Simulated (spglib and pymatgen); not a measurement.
```cif
data_Cr6Cs12F36Na6
_chemical_formula_sum 'Cs12 Na6 Cr6 F36'
_space_group_name_H-M_alt 'R-3m :H'
_space_group_IT_number 166
_space_group_name_Hall '-R 3 2"'
_cell_length_a 6.35921
_cell_length_b 6.35921
_cell_length_c 30.97635
_cell_angle_alpha 90.000
_cell_angle_beta 90.000
_cell_angle_gamma 120.000
loop_
_atom_site_label
_atom_site_type_symbol
_atom_site_symmetry_multiplicity
_atom_site_Wyckoff_symbol
_atom_site_fract_x
_atom_site_fract_y
_atom_site_fract_z
_atom_site_occupancy
Cs1 Cs 6 c 0.00000 0.00000 0.28201 1
Cs2 Cs 6 c 0.00000 0.00000 0.12806 1
Na1 Na 6 c 0.00000 0.00000 0.40322 1
Cr1 Cr 3 a 0.00000 0.00000 0.00000 1
Cr2 Cr 3 b 0.00000 0.00000 0.50000 1
F1 F 18 h 0.14696 0.29393 0.03612 1
F2 F 18 h 0.04939 0.52470 0.12859 1
```

Treat the ions as point charges Cs +1, Na +1, Cr +3, F -1: what are the Madelung potentials and the lattice sum per formula unit?

Ewald energy -93.33 eV per Cs2NaCrF6 (-9005 kJ/mol). Potentials: Cs (6c at 0.000, 0.000, 0.282) -8.57 V, Cs (6c at 0.000, 0.000, 0.128) -8.57 V, Na (6c) -11.33 V, Cr (3a) -29.91 V, Cr (3b) -29.46 V, F (18h at 0.147, 0.294, 0.036) 11.52 V, F (18h at 0.049, 0.525, 0.129) 11.53 V (zero of potential: the cell average). This is the point-charge term alone, without repulsion, polarisation or covalency.

Structure: Materials Project mp-557047, relaxed with DFT. (spglib and pymatgen; tolerance 0.01 Å.)
